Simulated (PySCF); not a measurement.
Gas-phase reaction: 3 SiH3 + 3 C3H4 (cyclic) + H3SiOCH3 → 4 vinylsilane + CH3CO (acetyl)

Method: PySCF energies (xtb for GFN2) plus ideal-gas RRHO corrections (1 bar). † marks an energy on the PBE0/def2-TZVP geometry and frequencies; other levels use their own. Open shells (unrestricted): SiH3 (multiplicity 2), CH3CO (acetyl) (multiplicity 2); the rest are closed-shell singlets. GFN2 has no spin-polarisation term. B3LYP is the form with VWN-RPA correlation.

GFN2-xTB gives ΔH°(298 K) = -526 kJ.

What do B3LYP/def2-TZVP†, HF/def2-TZVP†, PBE/def2-TZVP† give?

B3LYP/def2-TZVP†: -812 kJ; HF/def2-TZVP†: -771 kJ; PBE/def2-TZVP†: -774 kJ. For scale, ΔH°(298 K) is -526 kJ at this level, -832 kJ at ωB97M-V/def2-TZVP†, and runs from -832 to -526 kJ over the 20 levels computed († marks an energy on the PBE0/def2-TZVP geometry).
